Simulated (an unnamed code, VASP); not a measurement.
# Cross-check of HfZnGa (HfZnGa in the AlB2 type) between VASP and the unnamed code

One calculation is typed for both programs; each brings its own data sets. How far apart do they land? The cell is generated by rule, not measured, and may not be a known phase. The cell is taken from a series of runs on this material, whose earlier steps may have relaxed, scaled, displaced or heated it; both programs get it as it stands.

Main program and level: unnamed code; plane waves, with VASP 6.6.1 beside it; PBE.

The structure was built from a prototype and need not be the compound's stable phase.

### 1. Set-up

It takes space group P-6m2 (No. 187, hexagonal). The conventional cell has a = 4.296 Å, b = 4.296 Å, c = 3.194 Å, α = 90.00°, β = 90.00°, γ = 120.00°. Nearest to Hf lie 6 Zn at 2.95 Å and 6 Ga at 2.95 Å and 2 Hf at 3.19 Å. Nearest to Ga lie 3 Zn at 2.48 Å and 6 Hf at 2.95 Å. Zn has 3 Ga at 2.48 Å and 6 Hf at 2.95 Å nearest. Farther neighbours are not listed.

### 2. The unnamed code: relaxation of cell and atoms, PBE, pair 1

The unnamed code runs on its default PAW (the set named soft_2) files.

The relaxed volume is the usual yardstick between codes: in a stiff, nearly cubic crystal its relative difference is about their pressure difference at one cell divided by the bulk modulus.

Input file input.yaml:

```yaml
crystal:
  lattice:
    - [4.2962930593, 0.0, 0.0]
    - [-2.1481465297, 3.7206989315, 0.0]
    - [0.0, 0.0, 3.1935323568]
  atoms:
    - { symbol: Hf, position: [0.0, 0.0, 0.0] }
    - { symbol: Ga, position: [0.3333333333, 0.6666666667, 0.5] }
    - { symbol: Zn, position: [0.6666666667, 0.3333333333, 0.5] }
kpoints:
  mp_grid: { grid: [9, 9, 10] }
hamiltonian:
  xc: pbe
scf:
  occupations: { method: gaussian, width: 0.1 }
output:
  forces: true
  stress: true
  eigenvalues: true
relax:
  adjacent_minimum: "off"
  f_tol: 0.005
  max_steps: 80
  cell: { stress_tol: 0.05 }
```

On the command line:

```bash
dft run input.yaml --threads 4 --pin off --max-ram 10240MiB --backend cpu --events-out ev --progress --plain --runs-dir out
```

Numbers of over 12 decimals in the logs are rounded to 6 here.

Log:

```text
Engine: dft, aarch64-unknown-linux-gnu
Pseudopotentials: kind: paw
Pseudopotential: Hf, paw, valence charge 26, recommended cutoff 420 eV (normal), Hf.paw
Pseudopotential: Ga, paw, valence charge 13, recommended cutoff 420 eV (normal), Ga.paw
Pseudopotential: Zn, paw, valence charge 12, recommended cutoff 420 eV (normal), Zn.paw
Functional definition: PBE
  parameter kappa = 0.804
  parameter beta = 0.066725
  exchange = pbe_x(kappa = kappa, mu = beta*pi^2/3)
  correlation = pbe_c(beta = beta)
Crystal: 3 atoms, lattice volume = 51.049 Å³
Basis set: ecut = 420 eV, 1001 PW (Γ), exchange–correlation on 60×60×48 points (8 copies of the dense FFT grid, shifted against one another)
Bands: 31, of which v1, the nominal top of the filled ones, is band 26 counted from 1 (25 counted from 0)
Symmetry: 12 space group operations
Space group: P-6m2 (ITA 187), of the structure as read, at distance tolerance 3.7e-5 Å
k-points: 72 of 810 (time reversal used)
Non-local potential: Hf, projectors of the file, l = 0: 3, l = 1: 2, l = 2: 2, l = 3: 3
Non-local potential: Ga, projectors of the file, l = 0: 2, l = 1: 2, l = 2: 3, l = 3: 1
Non-local potential: Zn, projectors of the file, l = 0: 2, l = 1: 2, l = 2: 3, l = 3: 1
PAW form: soft (Blöchl's): semilocal exchange-correlation on the pseudo side does not see the compensation charge
PAW one-centre angular grid: Hf, 590 points (default); XC on 64 Gauss nodes
PAW one-centre angular grid: Ga, 590 points (default); XC on 64 Gauss nodes
PAW one-centre angular grid: Zn, 590 points (default); XC on 64 Gauss nodes
Initial density: superposition of atomic densities (neutral atoms: chi_scale 0, normalization atom), corrected by the library's trained network
Initial wavefunctions: pseudopotential atomic-orbital guess
Functional: x = pbe(κ = 0.804, μ = 0.219515), c = pbe(β = 0.066725)
SCF iter   1: F=—  HF=-22824.506283 eV  |F-HF|=—  |Δ(HF+E_count)|=         —  Δρ=1.49e-3  dr2=1.13e-3  ethr=1.77e-3  ⟨swp⟩=5.4  Hψ=8170  notcnv=0
preconditioner: auto → Kerker (q_TF=auto, 2.728 Å⁻¹)  [metal: Δε(μ)=0.017 eV  Ē_g=15.786 eV  σ=0.100 eV  W_gap=0.09  n_scr=20 (ndim 8)  ℏωp=36.4 eV  f_vac=0.000  D(μ)=1.78/eV (n_scr^D=8)]
SCF iter   2: F=—  HF=-22824.506588 eV  |F-HF|=—  |Δ(HF+E_count)|=   3.05e-4  Δρ=9.07e-4  dr2=4.83e-4  ethr=2.22e-6  ⟨swp⟩=2.4  Hψ=4380  notcnv=0
SCF iter   3: F=—  HF=-22824.506600 eV  |F-HF|=—  |Δ(HF+E_count)|=   1.19e-5  Δρ=5.88e-4  dr2=2.30e-4  ethr=9.47e-7  ⟨swp⟩=2.0  Hψ=2791  notcnv=0
SCF iter   4: F=—  HF=-22824.506533 eV  |F-HF|=—  |Δ(HF+E_count)|=   6.72e-5  Δρ=1.56e-4  dr2=8.48e-6  ethr=4.51e-7  ⟨swp⟩=2.0  Hψ=2826  notcnv=0
SCF iter   5: F=—  HF=-22824.506516 eV  |F-HF|=—  |Δ(HF+E_count)|=   1.67e-5  Δρ=5.41e-5  dr2=2.03e-6  ethr=1.66e-8  ⟨swp⟩=2.0  Hψ=3624  notcnv=0
SCF iter   6: F=—  HF=-22824.506516 eV  |F-HF|=—  |Δ(HF+E_count)|=   5.99e-7  Δρ=3.45e-5  dr2=4.42e-7  ethr=3.99e-9  ⟨swp⟩=2.0  Hψ=3980  notcnv=0
SCF iter   7: F=-22824.506515 eV  HF=-22824.506515 eV  |F-HF|=1.50e-8  |Δ(HF+E_count)|=   2.59e-7  Δρ=1.35e-5  dr2=6.74e-8  ethr=1.96e-10  ⟨swp⟩=7.9  Hψ=10206  notcnv=0
SCF 1 converged in 7 iterations: F = -22824.506515 eV  dr2 = 6.74e-8
  greatest PAW one-centre occupation: 0.998 electrons in one spin orbital (limit 2), on the Hf atom at site 0 (counted from 0), in its partial waves of l = 3
relax step   1: F+E_penalty+E_count = -22824.50651531 eV  Δ(F+E_penalty+E_count) = +0.000e0 eV  max|allowed force component| = 2.236e-16 eV/Å  Δτ_max = 0.0000 Å  P = +0.082 GPa  Ω = 51.049 Å³  (7 SCF iters, dr2 threshold 1.00e-7 eV, accepted)
[...]
relax step   2: F+E_penalty+E_count = -22824.50723267 eV  Δ(F+E_penalty+E_count) = -7.174e-4 eV  max|allowed force component| = 6.014e-17 eV/Å  Δτ_max = 0.0000 Å  P = +0.443 GPa  Ω = 50.873 Å³  energy of the carried Pulay correction = +7.575e-5 eV  (7 SCF iters, dr2 threshold 3.00e-7 eV, accepted)
[...]
relax step   3: F+E_penalty+E_count = -22824.50710926 eV  Δ(F+E_penalty+E_count) = +1.234e-4 eV  max|allowed force component| = 4.009e-17 eV/Å  Δτ_max = 0.0000 Å  P = -0.362 GPa  Ω = 51.219 Å³  energy of the carried Pulay correction = -8.807e-5 eV  (6 SCF iters, dr2 threshold 3.00e-7 eV, accepted)
[...]
relax step   4: F+E_penalty+E_count = -22824.50745064 eV  Δ(F+E_penalty+E_count) = -3.414e-4 eV  max|allowed force component| = 1.110e-16 eV/Å  Δτ_max = 0.0000 Å  P = -0.007 GPa  Ω = 51.066 Å³  energy of the carried Pulay correction = -1.524e-5 eV  (5 SCF iters, dr2 threshold 3.00e-7 eV, accepted)
[...]
relax step   5: F+E_penalty+E_count = -22824.50746477 eV  Δ(F+E_penalty+E_count) = -1.413e-5 eV  max|allowed force component| = 7.556e-17 eV/Å  Δτ_max = 0.0000 Å  P = -0.008 GPa  Ω = 51.066 Å³  stress off target by 1.32e-2 GPa  SCF on the basis re-selected at this cell (its energy is not comparable with the rows above)  (7 SCF iters)
basis re-selected at this cell: Δ(F+E_penalty+E_count) = -1.413e-5 eV, ΔP = -0.002 GPa vs the last step (what re-selecting the basis moved, of the pressure what is left beyond the Pulay correction that the steps carried, after the strain that the cell walked since its last selection, with what the two solves' SCF thresholds leave and, on support functions, any second-order correction that the steps lacked; it is no m [...]
SCF converged after 7 iterations
Free energy (F): -22824.507465 eV
Harris-Foulkes:  -22824.507465 eV  (|F-HF|=3.64e-12)
Internal energy: -22824.499885 eV  (E = F + TS)
E sigma→0 (E₀):  -22824.503675 eV
Entropy (-TS):   -0.007580 eV (-2.527 meV/atom)
Fermi energy:    15.866373 eV
--- Per-component energies (eV) ---
  E_band       = 69.752220
  E_kinetic    = 670.635809
  E_local      = -8418.284400  (includes V_loc(G=0)·N_el)
  E_nonlocal   = -213.778918
  E_hartree    = 3890.047481
  E_xc         = -508.250325
  E_vxc        = -378.856723  (∫ρ·V_xc dr)
  E_paw        = -10735.877024  (= ΣΔE_a)
  E_vpaw       = 629.941882  (= ΣTr[D̂ρ^β])
  E_aug_tail   = -0.000475  (compensation charges beyond the density's cutoff)
  E_ewald      = -7508.992032
  E_smearing   = -0.007580  (= −TS)
  E_closure    = 0.000000  (closes the sum)
  Σ components = -22824.507465   (vs F -22824.507465, Δ=0.00e0)
--- Forces (eV/Å), atoms counted from 1 ---
  atom   1  Hf    -0.00000000     0.00000000     0.00000000
  atom   2  Ga    -0.00000000     0.00000000     0.00000000
  atom   3  Zn     0.00000000    -0.00000000     0.00000000
  max |Σ_I F_I| component: 9.25e-18 eV/Å
--- Stress (GPa, compression-positive) ---
       -0.006141      -0.000000       0.000000
       -0.000000      -0.006141       0.000000
        0.000000       0.000000      -0.013207
  P = ⅓ Tr σ = -0.0085 GPa (-0.085 kbar)
--- Band table (eV; the first three rows and the last of 72) ---
  k-point 0: bands = [... 22 lower, 13.5516, 13.5516, 14.6737, 16.5502, 19.0578, 19.0578, 19.1300, 19.1300, ... 1 higher]
  k-point 1: bands = [... 22 lower, 13.7160, 13.7160, 14.8295, 16.6421, 17.8054, 17.8054, 19.0300, 20.5074, ... 1 higher]
  k-point 2: bands = [... 22 lower, 14.1958, 14.1958, 14.6984, 16.7201, 16.7201, 16.8972, 18.0725, 21.5105, ... 1 higher]
  k-point 71: bands = [... 22 lower, 11.0727, 13.3952, 14.1292, 14.2247, 16.9461, 19.0722, 19.4055, 19.6042, ... 1 higher]
--- Relaxed structure (4 steps of the walk, 4 accepted, 1 SCFs on fresh bases) ---
  F+E_penalty+E_count = -22824.50746477 eV   max|allowed force component| = 7.556e-17 eV/Å   (the final SCF, on the basis selected at the relaxed cell)
  cell:  # Å, volume = 51.0660 Å³
    - [4.311931, 2.8972369417506136e-11, 0.0]
    - [-2.155965, 3.734241, 0.0]
    - [0.0, 0.0, 3.171450]
  atoms:
    - { symbol: Hf, position: [0, 0, 0.0] }
    - { symbol: Ga, position: [0.333333, 0.666667, 0.5] }
    - { symbol: Zn, position: [0.666667, 0.333333, 0.5] }
```

Run time: 17 s. Hardware: 4 threads of Arm Neoverse V1, shared host; peak memory 0.51 GiB.

### 3. VASP: relaxation of cell and atoms, PBE, pair 1

The same cell, functional, mesh and smearing now go to VASP, with its own data sets.

Lines of VASP's logs that name or quote its potential files are left out.

Input file INCAR:

```
SYSTEM = HfZnGa
PREC = Accurate
ENCUT = 500
EDIFF = 1E-07
NELM = 120
ISMEAR = 0
SIGMA = 0.1
LREAL = .FALSE.
ALGO = Normal
GGA = PE
NBANDS = 23
LASPH = .TRUE.
LORBIT = 11
LWAVE = .FALSE.
LCHARG = .FALSE.
ISIF = 3
IBRION = 2
NSW = 80
EDIFFG = -0.005
GGA_COMPAT = .FALSE.
NELMIN = 4
KPAR = 2
```

Input file POSCAR:

```
HfZnGa
1.0
    4.2962930000      0.0000000000      0.0000000000
   -2.1481470000      3.7206990000      0.0000000000
    0.0000000000      0.0000000000      3.1935320000
Hf Ga Zn
1 1 1
Direct
    0.0000000000      0.0000000000      0.0000000000
    0.3333334109      0.6666666667      0.5000000000
    0.6666668218      0.3333333333      0.5000000000
```

Input file KPOINTS:

```
Automatic mesh
0
Gamma
9 9 10
0 0 0
```

PAW data sets: Hf_pv, Ga_d and Zn (PBE family, release 64).

On the command line:

```bash
mpirun -np 2 vasp_std
```

Log:

```text
[banner, memory and clock lines left out]
running    2 mpi-ranks, on    1 nodes
 distrk:  each k-point on    1 cores,    2 groups
 distr:  one band on    1 cores,    1 groups

 POSCAR found type information on POSCAR HfGaZn
 POSCAR found :  3 types and       3 ions
 LDA part: xc-table for (Slater+PW92), standard interpolation
 POSCAR, INCAR and KPOINTS ok, starting setup
 FFT: planning ... GRIDC
 FFT: planning ... GRID_SOFT
 FFT: planning ... GRID
 WAVECAR not read
 entering main loop
       N       E                     dE             d eps       ncg     rms          rms(c)
DAV:   1     0.215624982080E+03    0.21562E+03   -0.17021E+04  3383   0.227E+03
DAV:   2     0.176694285964E+01   -0.21386E+03   -0.20893E+03  3543   0.457E+02
DAV:   3    -0.155677987306E+02   -0.17335E+02   -0.17166E+02  4019   0.113E+02
DAV:   4    -0.159098877023E+02   -0.34209E+00   -0.34171E+00  3950   0.169E+01
DAV:   5    -0.159167637788E+02   -0.68761E-02   -0.68736E-02  4091   0.218E+00    0.404E+01
DAV:   6    -0.151554966371E+02    0.76127E+00   -0.22457E+00  4082   0.239E+01    0.249E+01
DAV:   7    -0.150793941432E+02    0.76102E-01   -0.11651E+00  4433   0.131E+01    0.482E+00
DAV:   8    -0.150359189806E+02    0.43475E-01   -0.24376E-01  3954   0.802E+00    0.145E+00
DAV:   9    -0.150322500594E+02    0.36689E-02   -0.38691E-02  3942   0.193E+00    0.513E-01
DAV:  10    -0.150318881634E+02    0.36190E-03   -0.25022E-03  4041   0.465E-01    0.289E-01
DAV:  11    -0.150318912494E+02   -0.30860E-05   -0.33126E-04  4184   0.176E-01    0.591E-02
DAV:  12    -0.150318893764E+02    0.18730E-05   -0.15713E-05  3852   0.297E-02    0.825E-03
DAV:  13    -0.150318893664E+02    0.10004E-07   -0.13750E-06  4345   0.759E-03    0.636E-03
DAV:  14    -0.150318894583E+02   -0.91922E-07   -0.12838E-07  2655   0.246E-03
   1 F= -.15031889E+02 E0= -.15027432E+02  d E =-.150319E+02
 curvature:   0.00 expect dE= 0.000E+00 dE for cont linesearch  0.000E+00
 trial: gam= 0.00000 g(F)=  0.111E-41 g(S)=  0.986E-03 ort = 0.000E+00 (trialstep = 0.100E+01)
 search vector abs. value=  0.986E-03
 bond charge predicted
       N       E                     dE             d eps       ncg     rms          rms(c)
DAV:   1    -0.150365341840E+02   -0.46448E-02   -0.10986E-01  3445   0.261E+00    0.512E-01
DAV:   2    -0.150339171077E+02    0.26171E-02   -0.44146E-03  4271   0.853E-01    0.231E-01
DAV:   3    -0.150328095068E+02    0.11076E-02   -0.12755E-03  4308   0.407E-01    0.888E-02
DAV:   4    -0.150327034643E+02    0.10604E-03   -0.28087E-04  4366   0.205E-01    0.397E-02
DAV:   5    -0.150327035603E+02   -0.96056E-07   -0.35606E-05  3937   0.574E-02    0.169E-02
DAV:   6    -0.150327037911E+02   -0.23071E-06   -0.23079E-06  4190   0.137E-02    0.193E-03
DAV:   7    -0.150327037512E+02    0.39826E-07   -0.22193E-07  2974   0.571E-03
   2 F= -.15032704E+02 E0= -.15028524E+02  d E =-.814293E-03
 trial-energy change:   -0.000814  1 .order   -0.000812   -0.000986   -0.000637
 step:   2.6295(harm=  2.8216)  dis= 0.00000  next Energy=   -15.033234 (dE=-0.134E-02)
 bond charge predicted
       N       E                     dE             d eps       ncg     rms          rms(c)
DAV:   1    -0.150434375415E+02   -0.10734E-01   -0.29399E-01  3417   0.427E+00    0.843E-01
DAV:   2    -0.150364593849E+02    0.69782E-02   -0.11819E-02  4292   0.137E+00    0.377E-01
DAV:   3    -0.150334914235E+02    0.29680E-02   -0.34040E-03  4161   0.677E-01    0.145E-01
DAV:   4    -0.150332067690E+02    0.28465E-03   -0.74994E-04  4386   0.331E-01    0.653E-02
DAV:   5    -0.150332063840E+02    0.38501E-06   -0.92028E-05  3956   0.916E-02    0.275E-02
DAV:   6    -0.150332067939E+02   -0.40987E-06   -0.56784E-06  4262   0.212E-02    0.335E-03
DAV:   7    -0.150332067261E+02    0.67782E-07   -0.57142E-07  3862   0.871E-03
   3 F= -.15033207E+02 E0= -.15029523E+02  d E =-.131727E-02
 curvature:  -1.40 expect dE=-0.480E-05 dE for cont linesearch -0.212E-05
 trial: gam= 0.00000 g(F)=  0.115E-41 g(S)=  0.344E-05 ort =-0.387E-04 (trialstep = 0.133E+01)
 search vector abs. value=  0.344E-05
 reached required accuracy - stopping structural energy minimisation
```

From OUTCAR (step 3):

```text
ion  position               nearest neighbor table
   1  0.000  0.000  0.000-   3 2.95   3 2.95   2 2.95   2 2.95   2 2.95   2 2.95   3 2.95   3 2.95
                             2 2.95   2 2.95   3 2.95   3 2.95
   2  0.333  0.667  0.500-   3 2.48   3 2.48   3 2.48   1 2.95   1 2.95   1 2.95   1 2.95   1 2.95
                             1 2.95
   3  0.667  0.333  0.500-   2 2.48   2 2.48   2 2.48   1 2.95   1 2.95   1 2.95   1 2.95   1 2.95
                             1 2.95

  LATTYP: Found a hexagonal cell.
 ALAT       =     4.2962930000
 C/A-ratio  =     0.7433226738

 Subroutine GETGRP returns: Found 12 space group operations
 (whereof 12 operations were pure point group operations)

The static configuration has the point symmetry D_3h.

 Found     72 irreducible k-points:

   k-points           NKPTS =     72   k-points in BZ     NKDIM =     72   number of bands    NBANDS=     23

   dimension x,y,z NGX =    32 NGY =   32 NGZ =   24
   dimension x,y,z NGXF=    64 NGYF=   64 NGZF=   48

   ENCUT  =  500.0 eV  36.75 Ry    6.06 a.u.   7.83  7.83  5.82*2*pi/ulx,y,z

   NELECT =      35.0000    total number of electrons

 k-points in reciprocal lattice and weights: Automatic mesh
   0.00000000  0.00000000  0.00000000       0.001
   0.11111111 -0.00000000  0.00000000       0.007
   0.22222222 -0.00000000  0.00000000       0.007
   0.33333333  0.00000000  0.00000000       0.007
   0.44444444 -0.00000000  0.00000000       0.007
   0.11111111  0.11111111  0.00000000       0.007
   0.22222222  0.11111111  0.00000000       0.015
   0.33333333  0.11111111  0.00000000       0.015
   0.44444444  0.11111111  0.00000000       0.007
[...]
0.33333333  0.22222222  0.50000000       0.015
   0.33333333  0.33333333  0.50000000       0.002

 average (electrostatic) potential at core
       1 -37.4164       2 -64.9315       3 -34.5274

 E-fermi :   5.3965

 k-point     1 :       0.0000    0.0000    0.0000
  band No.  band energies     occupation
    ...
     13      -1.9924      2.00000
     14      -1.9924      2.00000
     15       3.0743      2.00000
     16       3.0743      2.00000
     17       4.2037      2.00000
     18       6.0500      0.00000
     19       8.5821      0.00000
     20       8.5821      0.00000
     21       8.6858      0.00000
     22       8.6858      0.00000
    ...

 k-point     2 :       0.1111   -0.0000    0.0000
  band No.  band energies     occupation
    ...
     13      -1.9934      2.00000
     14      -1.9931      2.00000
     15       2.4288      2.00000
     16       3.1284      2.00000
     17       4.1684      2.00000
     18       6.8333      0.00000
     19       7.9977      0.00000
     20       8.2367      0.00000
     21       8.3082      0.00000
     22       8.6751      0.00000
    ...

 k-point     3 :       0.2222   -0.0000    0.0000
  band No.  band energies     occupation
    ...
     13      -1.9959      2.00000
     14      -1.9956      2.00000
     15       1.2753      2.00000
     16       3.2765      2.00000
     17       3.9459      2.00000
     18       7.0532      0.00000
     19       7.6918      0.00000
     20       7.7381      0.00000
     21       8.5632      0.00000
     22       8.6483      0.00000
    ...

  Total        0.0027833      0.0027833      0.0140824     -0.0000000     -0.0000000      0.0000000
  in kB        0.0874300      0.0874300      0.4423548     -0.0000000     -0.0000000      0.0000000
  external PRESSURE =       0.2057383 kB  Pullay stress =       0.0000000 kB

  energy-cutoff  :      500.00
  volume of cell :       51.01
      direct lattice vectors                 reciprocal lattice vectors
     4.313491702 -0.000000002  0.000000000     0.231830746  0.133847571  0.000000000
    -2.156746355  3.735593516 -0.000000000     0.000000000  0.267695079  0.000000000
     0.000000000  0.000000000  3.165393565     0.000000000  0.000000000  0.315916482

 POSITION                                       TOTAL-FORCE (eV/Angst)
 -----------------------------------------------------------------------------------
     -0.00000      0.00000     -0.00000        -0.000000      0.000000     -0.000000
     -0.00000      2.49040      1.58270         0.000000      0.000000     -0.000000
      2.15675      1.24520      1.58270         0.000000     -0.000000      0.000000
 -----------------------------------------------------------------------------------
    total drift:                               -0.000160     -0.000003      0.000000

  FREE ENERGIE OF THE ION-ELECTRON SYSTEM (eV)
  ---------------------------------------------------
  free  energy   TOTEN  =       -15.0332067261 eV

  energy  without entropy=      -15.0258392696  energy(sigma->0) =      -15.02952300

 reached required accuracy - stopping structural energy minimisation

 total charge
# of ion       s       p       d       tot
------------------------------------------
    1        0.295   6.353   1.575   8.224
    2        0.883   0.900   9.974  11.757
    3        0.612   0.599   9.706  10.916
--------------------------------------------------
tot          1.789   7.852  21.255  30.897

[... 3 further parts left out ...]
```

This run has no spin polarisation. Its electron count is odd, so without a moment it is a metal by construction.

### 4. Differences

Known differences besides the potentials themselves: the data sets hold 51 valence electrons in the unnamed code (on its default PAW (the set named soft_2) files) and 35 in VASP; the cutoff is 420 eV in the unnamed code and 500 eV in VASP; the unnamed code adds a Pulay correction to the stress that steers its cell, VASP none. Total energies have different zeros and are not compared.

Both answers:

| quantity | unnamed code | VASP | difference |
| --- | --- | --- | --- |
| volume (Å³) | 51.07 | 51.01 | +0.12 % |
| edge a after relaxation, in the typed setting (Å) | 4.312 | 4.314 | -0.04 % |
| edge c after relaxation, in the typed setting (Å) | 3.171 | 3.165 | +0.19 % |

[end of part 1 of 2]

[Lines on the potential files, build, host, timing and source positions are cut from VASP's logs without a mark.]

[Logs are printed without paths, hosts, clocks, repeated set-up lines and the standing remarks that a program may print on its own settings, such as how far it seeks lower states.]

[Hosts, paths, dates, database ids (printed as entryN), source tags and the programs' standing remarks are cut or masked in the printed files.]

[VASP runs that did not converge can be left out without a line of their own.]
